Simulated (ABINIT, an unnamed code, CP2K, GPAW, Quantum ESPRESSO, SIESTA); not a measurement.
**One structure in several programs: TaCu₃Se₃S (P1, 8 atoms in the cell)**

Self-consistent single point.

```yaml
crystal:
  lattice:
    - [3.98575, 2.30117, 3.30573]
    - [-3.98575, 2.30117, 3.30573]
    - [0.00000, -4.60235, 3.30573]
  atoms:
    - { symbol: Ta, position: [0.99520, 0.99905, 0.00205] }
    - { symbol: Cu, position: [0.49948, 0.00949, 0.99662] }
    - { symbol: Cu, position: [0.00885, 0.49481, 0.00611] }
    - { symbol: Cu, position: [0.00301, 0.00241, 0.49931] }
    - { symbol: Se, position: [0.75396, 0.75490, 0.25435] }
    - { symbol: Se, position: [0.25978, 0.75166, 0.75145] }
    - { symbol: Se, position: [0.74822, 0.25107, 0.75884] }
    - { symbol: S, position: [0.23149, 0.23661, 0.23126] }
```

All programs got the same cell, k-point mesh and kind of occupations (some realise fixed ones as a very narrow smearing) (in the unnamed code's words: kpoints.mp_grid.grid = 2 2 2; scf.occupations.method = fixed); potentials, basis and cutoffs are each program's usual ones.

```csv
code,model,pressure (GPa),largest force (eV/Å),gap on the mesh (eV),cutoff
SIESTA,"GGA PBEsol, numerical atomic orbitals DZP, PseudoDojo PBEsol standard norm-conserving potentials (rewritten from UPF to PSML)",-1.33,1.308,1.615,grid 400 Ry
CP2K,"PBEsol, GPW, DZVP-MOLOPT-SR-GTH basis, GTH-PBE potentials (GTH_POTENTIALS)",-0.86,1.084,1.563,grid 600 Ry
Quantum ESPRESSO,"PBEsol, PSlibrary PAW (PBE) pseudopotentials",-2.39,1.005,1.563,50 Ry
GPAW,"PBEsol, GPAW PAW datasets PBEsol (made by gpaw-setup)",-1.77,0.983,1.557,850 eV
ABINIT,"PBEsol, PAW (JTH v2.0 PBE PAW, files made for PBE)",-2.05,0.995,1.561,30 Ha
unnamed code,"PBEsol, PAW files made with PBE",-2.19,0.978,1.563,420 eV
```

Size of the force on each atom (eV/Å): Sizes of forces hide their directions.

```json
[
 {"code": "SIESTA", "Ta1": "1.308", "Cu2": "0.715", "Cu3": "0.100", "Cu4": "0.370", "Se5": "1.224", "Se6": "0.285", "Se7": "1.304", "S8": "0.282"},
 {"code": "CP2K", "Ta1": "1.084", "Cu2": "0.527", "Cu3": "0.086", "Cu4": "0.231", "Se5": "0.666", "Se6": "0.362", "Se7": "0.762", "S8": "0.323"},
 {"code": "Quantum ESPRESSO", "Ta1": "1.005", "Cu2": "0.475", "Cu3": "0.083", "Cu4": "0.188", "Se5": "0.405", "Se6": "0.574", "Se7": "0.530", "S8": "0.419"},
 {"code": "GPAW", "Ta1": "0.983", "Cu2": "0.458", "Cu3": "0.120", "Cu4": "0.165", "Se5": "0.431", "Se6": "0.552", "Se7": "0.550", "S8": "0.333"},
 {"code": "ABINIT", "Ta1": "0.995", "Cu2": "0.463", "Cu3": "0.089", "Cu4": "0.181", "Se5": "0.430", "Se6": "0.559", "Se7": "0.543", "S8": "0.347"},
 {"code": "unnamed code", "Ta1": "0.978", "Cu2": "0.446", "Cu3": "0.098", "Cu4": "0.167", "Se5": "0.384", "Se6": "0.591", "Se7": "0.502", "S8": "0.371"}
]
```

Gaps are read on the mesh.

The spread over the programs that give each value: pressure within 1.53 GPa; largest force within 0.330 eV/Å; gap on the mesh within 0.058 eV.

The starting cell comes from a database of computed structures (which also holds hypothetical and non-ambient phases and stackings), without a prior relaxation at this level. Its atoms were displaced at random from the sites of space group no. 160. On the unnamed code's run: Spin-orbit coupling is off.

Q: Why do the programs differ, and what cannot be compared?

A: Differences of this kind can come from the potentials, where these differ, and from what each basis and cutoff leave unconverged. The valence holds different numbers of electrons (SIESTA 124, CP2K 70, Quantum ESPRESSO 70, GPAW 70, ABINIT 94, the unnamed code 124). The zero of total energies and Fermi levels follows the potentials and each program's conventions, so they are not compared here. SIESTA and CP2K use small atom-centred bases, whose incompleteness enters pressures, forces and empty levels differently from a plane-wave cutoff. The unnamed code's pressure is given at a fixed set of plane waves, as the other plane-wave codes print theirs; with its correction for the finite basis it is -2.14 GPa. In the pressure, CP2K (by 1.26) lies more than 1 GPa from the median of the plane-wave programs. In the force vectors, SIESTA (by 0.836) and CP2K (by 0.258) lie more than 0.08 eV/Å from the median of the plane-wave programs.

The shared mesh is coarse (it stands for a supercell whose shortest vector is 11 Å), so the values are not converged in it.

Left out of this page: Elk (unsound by tests on forces, stress, charge or solver warnings); FLEUR (stopped by limits of time or memory).

Keys are those of the unnamed code.
